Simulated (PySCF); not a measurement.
PySCF job for AlF, SMILES [F][Al] (connectivity only; charge and spin as stated), neutral, multiplicity 1, B3LYP/pcSseg-2. Geometry optimised at PBE0-D3(BJ)/def2-TZVPD.

```python
import numpy as np
from pyscf import gto, scf, dft
from pyscf.prop.nmr import rks as nmr

mol = gto.M(
    atom='''
    Al    0.00000000    0.00000000   -0.68126067
    F     0.00000000    0.00000000    0.98404318
    ''',
    basis='pcSseg-2',
    charge=0,
    spin=0,
    max_memory=1600,
    verbose=3,
)
mf = dft.RKS(mol, xc='b3lyp')
mf.grids.level = 3
mf.conv_tol = 1e-10
mf.max_cycle = 100
mf.kernel()
n = nmr.NMR(mf)
n.verbose = 2
n.max_cycle_cphf = 60
sigma = n.kernel()
print('atom   isotropic/ppm   span/ppm')
for i, s in enumerate(sigma):
    w = np.linalg.eigvalsh((s + s.T) / 2)
    print(f'{mol.atom_symbol(i):2s}{i + 1:3d} {w.mean():14.3f} {w[2] - w[0]:11.3f}')
```

Log of the run:

```
converged SCF energy = -342.416695461039
atom   isotropic/ppm   span/ppm
Al  1        545.999     370.122
F   2        166.481     479.176
```

Self-consistency was reached.
